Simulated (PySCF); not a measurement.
Gas-phase reaction: BCl3 + CCl → BCl + CCl3

Computed with PySCF and rigid-rotor harmonic-oscillator thermochemistry at 1 bar. 'Table' is the NASA 1993 thermochemical table (part measured, part estimated). After a fit of one offset per element over all species, the range-separated, M06-2X, PBE0/def2-QZVP and CCSD(T)/def2-TZVPP enthalpies, where run, lie to one side of the table for CCl (-67 kJ/mol), BCl (+35 kJ/mol): a fault of the table's entry, another state or a shared error of the levels is possible; this was not checked at source. † marks an energy on the PBE0/def2-TZVP geometry and frequencies. MP2 freezes the core. Open shells (unrestricted): CCl (multiplicity 2), CCl3 (multiplicity 2); the rest are closed-shell singlets. Spin-orbit splitting is ignored; it lowers the true energy and changes the entropy of CCl. For this reaction the table lies outside the span of B3LYP, CCSD(T), M06-2X, MP2, PBE0, r2SCAN, ωB97M-V, ωB97X-V in their largest bases here; which side is off was not settled. MP2 isn't extrapolated to the basis-set limit. The table's entry may be an old estimate for CCl, BCl, CCl3 (not checked at source).

MP2/def2-TZVPP† gives ΔH°(298 K) = 236.6 kJ.

Problem. What does ωB97M-V/def2-TZVP† give, and where does the table lie?

Solution. ωB97M-V/def2-TZVP†: 227.9 kJ. Table: 121.8 kJ.
